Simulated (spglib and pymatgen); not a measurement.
**Li₃Mg in Fm-3m**

Space group Fm-3m (No. 225); a = 6.858 Å, b = 6.858 Å, c = 6.858 Å, α = 90.00°, β = 90.00°, γ = 90.00°

```json
[
 {"atom": "Li", "site": "8c", "symmetry": "-43m", "x": "0.2500", "y": "0.2500", "z": "0.2500"},
 {"atom": "Li", "site": "4b", "symmetry": "m-3m", "x": "0.5000", "y": "0.5000", "z": "0.5000"},
 {"atom": "Mg", "site": "4a", "symmetry": "m-3m", "x": "0.0000", "y": "0.0000", "z": "0.0000"}
]
```

In the conventional cell, repeated periodically, the Li atom at (0.5000, 0.5000, 0.5000) of the first cell is removed; no atom relaxes.

### Question
What space group results, and how do the sites split?

### Answer
Cubic, point group m-3m (order 48, from 48), Pearson symbol cP15. (No energy is implied.) Sites in one of the equivalent settings:

Space group Pm-3m (No. 221); a = b = c = 6.858 Å, α = β = γ = 90.00°

```json
[
 {"atom": "Li", "site": "8g", "symmetry": ".3m", "x": "0.2500", "y": "0.2500", "z": "0.2500"},
 {"atom": "Li", "site": "3d", "symmetry": "4/mm.m", "x": "0.0000", "y": "0.0000", "z": "0.5000"},
 {"atom": "Mg", "site": "1a", "symmetry": "m-3m", "x": "0.0000", "y": "0.0000", "z": "0.0000"},
 {"atom": "Mg", "site": "3c", "symmetry": "4/mm.m", "x": "0.0000", "y": "0.5000", "z": "0.5000"}
]
```

Coordinates from mp-976256 of the Materials Project (computed, not measured). (spglib and pymatgen; tolerance 0.01 Å.)
